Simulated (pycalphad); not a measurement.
# Phase fractions of Mg-1.136Fe-0.7498Cu (wt.%)

CALPHAD calculation (pycalphad, COST 507 light-alloy database (1999)), 1 atm. No gas phase is included, though pure Mg would boil below 1550 K. The data set is of 1999 and partly superseded. Not assessed as a whole: an extrapolation from subsystems, which can miss ternary compounds. Phase fractions are per mole of atoms. Diffusion is slow at the low end, where real alloys seldom reach equilibrium.

```
T (K)  LIQUID  FCC_A1  BCC_A2  HCP_A3  CUMG2
-----  ------  ------  ------  ------  -----
1550    1.000       -       -       -      -
1500    0.999   0.001       -       -      -
1450    0.998   0.002       -       -      -
1400    0.998   0.002       -       -      -
1350    0.997   0.003       -       -      -
1300    0.997   0.003       -       -      -
1250    0.996   0.004       -       -      -
1200    0.996   0.004       -       -      -
1150    0.996       -   0.004       -      -
1100    0.995       -   0.005       -      -
1050    0.995       -   0.005       -      -
1000    0.995       -   0.005       -      -
950     0.995       -   0.005       -      -
900     0.103       -   0.005   0.892      -
850     0.032       -   0.005   0.963      -
800     0.019       -   0.005   0.976      -
750         -       -   0.005   0.988  0.007
700         -       -   0.005   0.987  0.008
650         -       -   0.005   0.987  0.008
600         -       -   0.005   0.986  0.009
550         -       -   0.005   0.986  0.009
500         -       -   0.005   0.986  0.009
450         -       -   0.005   0.986  0.009
400         -       -   0.005   0.986  0.009
350         -       -   0.005   0.986  0.009
```

Database names, with the compositions (at.%) that they take in these runs: CUMG2: Mg 67 Cu 33. FCC_A1 is fcc; BCC_A2 is bcc; HCP_A3 is hcp.
